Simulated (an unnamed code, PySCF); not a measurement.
Reaction (SMILES): FC1=CCOC1 [3-fluoro-2,5-dihydrofuran] + 5 C (CH4) + O (H2O) → C=C (C2H4) + 2 CC (C2H6) + CF (CH3F) [fluoromethane] + 2 CO (CH4O) [methanol]
Each molecule is optimised on its own at B3LYP-D3(BJ)/def2-TZVP (unnamed code), one conformer each, not searched for the lowest.

Wanted: bond separation energy (electronic energy difference), in kcal/mol. Valence correlation only, unless marked. No spin-orbit coupling. Non-relativistic. Basis-set limits of correlation are two-point, X^-3; Hartree-Fock from the larger set. The bracket is a focal-point correction in the basis named.

| level | program | bond separation energy (kcal/mol) |
|---|---|---|
| HF/cc-pVDZ | unnamed code | 15.0 |
| RI-HF/cc-pVQZ | unnamed code | 15.0 |
| BLYP-D3(BJ)/def2-TZVPD | unnamed code + dftd3 | 19.4 |
| B3LYP/def2-TZVPD | unnamed code | 18.4 |
| TPSSh-D4/def2-TZVPD | PySCF + dftd4 | 20.0 |
| CAM-B3LYP-D4/def2-TZVPD | unnamed code + dftd4 | 19.3 |
| wB97X/def2-TZVPD | unnamed code | 18.2 |
| B2GP-PLYP-D3(BJ)/def2-TZVPD | unnamed code + dftd3 | 19.9 |
| MP2/6-31G* | unnamed code | 25.0 |
| RI-MP2/cc-pVTZ | unnamed code | 22.7 |
| SCS-MP2/cc-pwCVTZ | unnamed code | 20.2 |
| CCSD(T)/STO-3G | unnamed code | 21.0 |
| CCSD(T)/cc-pVTZ | unnamed code | 20.6 |
| CCSD(T) with core electrons/cc-pwCVTZ | unnamed code | 21.2 |
| RI-MP2/CBS(cc-pVTZ,cc-pVQZ)+[CCSD(T)-MP2]/cc-pVTZ | unnamed code | 19.9 |
